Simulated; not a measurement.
**Unnamed-code run on CdS (F-43m, 2 atoms in the cell): self-consistent single point**

Method: HSE06, PAW files made with PBE (plane waves; the unnamed code).

Input as run:

Input for the unnamed code:
```yaml
# CdS
crystal:
  lattice:
    - [0.000000, 2.905874, 2.905874]
    - [2.905874, 0.000000, 2.905874]
    - [2.905874, 2.905874, 0.000000]
  atoms:
    - { symbol: Cd, position: [0.000000, 0.000000, 0.000000] }
    - { symbol: S, position: [0.250000, 0.250000, 0.250000] }
basis:
  ecutwfc: 420.0 eV
kpoints:
  mp_grid: { grid: [6, 6, 6] }
hamiltonian:
  xc: hse06
  pseudopotentials: { paw: { folder: ./paw }, kind: paw }
scf:
  occupations: { method: fixed }
output:
  forces: true
  eigenvalues: true
  stress: true
```

Output, abridged:

```
WARN output.stress: scf.convergence.dr2_threshold = 1e-7 eV (the SCF's general default) is looser than the 2e-10 eV advised for a printed stress (1e-10 eV for …
WARN output.stress: scf.exx.energy_threshold = 1e-6 eV is looser than the 2e-8 eV advised for a stress under a hybrid functional (1e-8 eV for each atom of the …
Pseudopotentials: kind: paw
Pseudopotential: Cd, paw, valence charge 20
Pseudopotential: S, paw, valence charge 6
davidson cushion auto → on  (no smearing: the cushion is to keep the highest requested band from converging to the state above it …
Crystal: 2 atoms, lattice volume = 49.075 Å³
Basis set: ecut = 420 eV, 941 PW (Γ), exchange–correlation on 60×60×60 points (8 copies of the dense FFT grid, shifted against one another)
Bands: 17, of which v1, the nominal top of the filled ones, is band 13 counted from 1 (12 counted from 0)
Symmetry: 24 space group operations
Space group: F-43m (ITA 216), of the structure as read, at distance tolerance 3.7e-5 Å
k-points: 16 of 216 (time reversal used)
PAW frozen core: Cd, regenerated for the run's functional, and the local potential with it
PAW frozen core: S, regenerated for the run's functional, and the local potential with it
Initial density: superposition of atomic densities (chi_scale 0.1, normalization cell, long waves kept (reshape's long-wave potential 0.00 eV rms))
Initial wavefunctions: pseudopotential atomic-orbital guess
Eigensolver: davidson
Functional: x = pbe(κ = 0.804, μ = 0.2195149727645171), c = pbe(β = 0.06672455060314922), warm-up for x = pbe(κ = 0.804, μ = 0.2195149727645171) + 0.25 (exact − pbe) at short range (hse, ω = 0.20786987370883472 Å⁻¹), c = pbe(β = [...]
   [... inner SCF lines left out ...]
SCF 1 stopped early in 4 iterations: F = -9157.864522 eV  dr2 = 7.30e-5
Functional: x = pbe(κ = 0.804, μ = 0.2195149727645171) + 0.25 (exact − pbe) at short range (hse, ω = 0.20786987370883472 Å⁻¹), c = pbe(β = 0.06672455060314922); HSE06 as pw.x's `hse` composes it (authors' and Libxc's form: `xc: wpbeh`)
Exchange kernel: α = 0.2500, screened, ω = 0.2079 Å⁻¹, Wigner–Seitz truncation, v(0) = 1046.7332 eV·Å³, q-mesh 6×6×6, nearest image of the exchange supercell L = 24.66 Å, pair-density grid 15×15×15, without the augmentation charges, whose exchange [...]
SCF 2 stopped early in 5 iterations: F = -9162.247802 eV  dr2 = 5.92e-6
hybrid outer 1: dexx = +7.664e-3 eV, tail = 3.94e-5 eV
Exchange kernel: α = 0.2500, screened, ω = 0.2079 Å⁻¹, Wigner–Seitz truncation, v(0) = 1046.7332 eV·Å³, q-mesh 6×6×6, nearest image of the exchange supercell L = 24.66 Å, pair-density grid 15×15×15, without the augmentation charges, whose exchange [...]
SCF 3 converged in 3 iterations: F = -9162.247864 eV  dr2 = 5.74e-9
hybrid outer 2: dexx = +3.556e-7 eV, tail = 3.11e-8 eV, Δε = 4.82e-3 eV (about 1.83e-4 eV left of the loop's levels)
hybrid SCF converged: 2 outer / 8 inner (+4 warm-up), last move |dexx| = 3.56e-7 eV, tail = 3.11e-8 eV
Stability not checked (fock_operator)
Free energy (F): -9162.247864 eV
Frozen-core exchange: fock
Harris-Foulkes:  -9162.247864 eV  (|F-HF|=2.11e-9)
Internal energy: -9162.247864 eV  (E = F + TS)
E sigma→0 (E₀):  -9162.247864 eV
Fermi energy:    6.420630 eV
--- Per-component energies (eV) ---
  E_band       = -566.821596
  E_kinetic    = 547.079217
  E_local      = -4025.203646  (includes V_loc(G=0)·N_el)
  E_nonlocal   = 154.092712
  E_hartree    = 1836.206341
  E_xc         = -196.987423
  E_vxc        = -222.355531  (∫ρ·V_xc dr)
  E_exx        = -99.715607  (= α·E_x^exact, valence–valence)
  E_paw        = -4662.151753  (= ΣΔE_a)
  E_vpaw       = -493.416953  (= ΣTr[D̂ρ^β])
  E_aug_tail   = 0.000343  (compensation charges beyond the density's cutoff)
  E_ewald      = -2714.872689
  E_core_change = -0.695359  (= ΣΔE_core)
  E_smearing   = -0.000000  (= −TS)
  E_closure    = 0.000000  (closes the sum)
  Σ components = -9162.247864   (vs F -9162.247864, Δ=1.82e-12)
--- Forces (eV/Å), atoms counted from 1 ---
  atom   1  Cd     0.00000000    -0.00000000     0.00000000
  atom   2  S     -0.00000000     0.00000000    -0.00000000
  max |Σ_I F_I| component: 8.33e-17 eV/Å
--- Stress (GPa, compression-positive) ---
        2.478051       0.000000      -0.000000
        0.000000       2.478051       0.000000
       -0.000000       0.000000       2.478051
  P = ⅓ Tr σ = 2.4781 GPa (24.781 kbar)
  The stress holds the Pulay correction. Without it, at fixed plane waves, as pw.x and ABINIT print it: P = 2.3735 GPa
--- Band table (eV; the first three rows and the last of 16) ---
  k-point 0: bands = ["-99.9170", "-59.6447", "-59.6447", "-59.6447", "-7.2044", "-2.5000", "-2.5000", "-2.5000", "-1.9977", "-1.9977", "6.4206", "6.4206", "6.4206", "8.6096", "14.1245", "14.1245", "14.1245"]
  k-point 1: bands = ["-99.9171", "-59.6447", "-59.6447", "-59.6447", "-7.0880", "-2.4611", "-2.4611", "-2.3829", "-1.9986", "-1.9986", "4.8740", "6.1968", "6.1968", "9.7684", "13.7624", "14.4686", "14.4686"]
  k-point 2: bands = ["-99.9171", "-59.6449", "-59.6447", "-59.6447", "-6.8569", "-2.3967", "-2.3967", "-1.9824", "-1.9824", "-1.9692", "2.7463", "5.7882", "5.7882", "10.5157", "14.3337", "14.6807", "14.6807"]
  k-point 15: bands = ["-99.9171", "-59.6450", "-59.6447", "-59.6446", "-6.6054", "-2.2500", "-2.2219", "-2.0825", "-1.9565", "-1.3323", "2.2233", "4.0671", "4.0945", "12.0987", "12.8101", "15.8798", "15.9695"]
```

The run converged, with 12 iterations in all over 3 SCF loops.

The starting cell comes from a database of computed structures (which also holds hypothetical and non-ambient phases and stackings), without a prior relaxation at this level. Its lattice was rescaled by a random factor within 2.5 % of one. The unnamed code's pressure includes its estimate of the finite-basis (Pulay) stress.

Cost on one core of a shared machine: roughly 30 s.
